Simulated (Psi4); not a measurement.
dichlorodifluoromethane (CCl2F2), singlet, geometry from GFN2-xTB; HF/3-21G in Psi4.

Here is a job for Psi4.
```
memory 2 GB

molecule {
0 1
  F    -0.07568153   -1.18441871   -1.00793111
  C    -0.02772612   -0.33888056    0.01794289
  F    -0.10865886   -1.06866927    1.12722657
  Cl   -1.40522901    0.77404077   -0.06366532
  Cl    1.51260667    0.53837542   -0.00582389
}

set basis 3-21g
set reference uhf
set stability_analysis follow
set scf_type pk

energy('scf')
print_variables()
```

Question: Write the output that Psi4 gives for this input, abridged.

Answer: 
```
   => Loading Basis Set <=

    Name: 3-21G
    Role: ORBITAL
    Keyword: BASIS

         ---------------------------------------------------------
                                   SCF
               by Justin Turney, Rob Parrish, Andy Simmonett
                          and Daniel G. A. Smith
                              UHF Reference
         ---------------------------------------------------------

  ==> Geometry <==

    Molecular point group: c1
    Full point group: C1

    Geometry (in Angstrom), charge = 0, multiplicity = 1:

       Center              X                  Y                   Z               Mass
    ------------   -----------------  -----------------  -----------------  -----------------
         F           -0.075014391631    -1.176264659045    -1.008362845423    18.998403162730
         C           -0.027058981631    -0.330726509045     0.017511154577    12.000000000000
         F           -0.107991721631    -1.060515219045     1.126794834577    18.998403162730
         CL          -1.404561871631     0.782194820955    -0.064097055423    34.968852682000
         CL           1.513273808369     0.546529470955    -0.006255625423    34.968852682000

  Running in c1 symmetry.

  Rotational constants: A =      0.13605  B =      0.08720  C =      0.07318 [cm^-1]
  Rotational constants: A =   4078.65580  B =   2614.05629  C =   2193.93683 [MHz]
  Nuclear repulsion =  303.208364921203781

  Charge       = 0
  Multiplicity = 1
  Electrons    = 58
  Nalpha       = 29
  Nbeta        = 29

  ==> Algorithm <==

  SCF Algorithm Type is PK.
  DIIS enabled.
  MOM disabled.
  Fractional occupation disabled.
  Guess Type is SAD.
  Energy threshold   = 1.00e-06
  Density threshold  = 1.00e-06
  Integral threshold = 1.00e-12

  ==> Primary Basis <==

  Basis Set: 3-21G
    Blend: 3-21G
    Number of shells: 29
    Number of basis functions: 53
    Number of Cartesian functions: 53
    Spherical Harmonics?: false
    Max angular momentum: 1

  ==> Integral Setup <==

  Using in-core PK algorithm.
   Calculation information:
      Number of atoms:                   5
      Number of AO shells:              29
      Number of primitives:             57
      Number of atomic orbitals:        53
      Number of basis functions:        53

      Integral cutoff                 1.00e-12
      Number of threads:                 1

  Performing in-core PK
  Using 2049192 doubles for integral storage.
  We computed 71456 shell quartets total.
  Whereas there are 94830 unique shell quartets.

  ==> DiskJK: Disk-Based J/K Matrices <==

    J tasked:                  Yes
    K tasked:                  Yes
    wK tasked:                  No
    Schwarz Cutoff:          1E-12

  Minimum eigenvalue in the overlap matrix is 2.7471249897E-02.
  Reciprocal condition number of the overlap matrix is 8.0005712785E-03.
    Using symmetric orthogonalization.

  ==> Pre-Iterations <==

  SCF Guess: Superposition of Atomic Densities via on-the-fly atomic UHF (no occupation information).

   -------------------------
    Irrep   Nso     Nmo
   -------------------------
     A         53      53
   -------------------------
    Total      53      53
   -------------------------

  ==> Iterations <==

                        Total Energy        Delta E     RMS |[F,P]|

   @UHF iter SAD: -1149.75869043731382   -1.14976e+03   0.00000e+00
   @UHF iter   1: -1149.81714347800653   -5.84530e-02   1.05565e-02 DIIS/ADIIS
   @UHF iter   2: -1149.94414260873145   -1.26999e-01   7.09898e-03 DIIS/ADIIS
   @UHF iter   3: -1150.00208351239667   -5.79409e-02   6.16432e-04 DIIS/ADIIS
   @UHF iter   4: -1150.00302511507334   -9.41603e-04   1.97044e-04 DIIS/ADIIS
   @UHF iter   5: -1150.00310439255395   -7.92775e-05   4.80029e-05 DIIS
   @UHF iter   6: -1150.00311010953556   -5.71698e-06   8.51880e-06 DIIS
   @UHF iter   7: -1150.00311032054424   -2.11009e-07   2.02340e-06 DIIS
   @UHF iter   8: -1150.00311033355251   -1.30083e-08   5.17114e-07 DIIS
  Energy and wave function converged.

    Wavefunction stable under totally symmetric rotations.
    Lowest totally symmetric eigenvalue: 0.191452
    Lowest UHF->UHF stability eigenvalues:
       A 0.191452

    Stability analysis over.

  ==> Post-Iterations <==

   @Spin Contamination Metric:  -3.197442311E-14
   @S^2 Expected:                0.000000000E+00
   @S^2 Observed:               -3.197442311E-14
   @S   Expected:                0.000000000E+00
   @S   Observed:                0.000000000E+00

    Orbital Energies [Eh]
    ---------------------

    Alpha Occupied:

[...]
    Alpha Virtual:

[...]
    Beta Occupied:

[...]
    Beta Virtual:

[...]
    Final Occupation by Irrep:
              A
    DOCC [    29 ]
    SOCC [     0 ]
    NA   [    29 ]
    NB   [    29 ]

  @UHF Final Energy: -1150.00311033355251

   => Energetics <=

    Nuclear Repulsion Energy =            303.2083649212037813
    One-Electron Energy =               -2195.7551619976920847
    Two-Electron Energy =                 742.5436867429358472
    Total Energy =                      -1150.0031103335522857

  UHF NO Occupations:
  HONO-2 :   27  A 2.0000000
  HONO-1 :   28  A 2.0000000
  HONO-0 :   29  A 2.0000000
  LUNO+0 :   30  A 0.0000000
  LUNO+1 :   31  A 0.0000000
  LUNO+2 :   32  A 0.0000000
  LUNO+3 :   33  A 0.0000000

Computation Completed

Properties will be evaluated at   0.000000,   0.000000,   0.000000 [a0]

Properties computed using the SCF density matrix

 Multipole Moments:

 ------------------------------------------------------------------------------------
     Multipole            Electronic (a.u.)      Nuclear  (a.u.)        Total (a.u.)
 ------------------------------------------------------------------------------------

 L = 1.  Multiply by 2.5417464519 to convert [e a0] to [Debye]
 Dipole X            :         -0.0565642            0.0731211            0.0165569
 Dipole Y            :         -0.6913519            0.8937176            0.2023657
 Dipole Z            :          0.0366054           -0.0473201           -0.0107148
 Magnitude           :                                                    0.2033244

 ------------------------------------------------------------------------------------

  Variable Map:
  ----------------------------------------------------------------------------
[...]
  Array Variable Map:
  ----------------------------------------------------------------------------
[...]
[...]
```
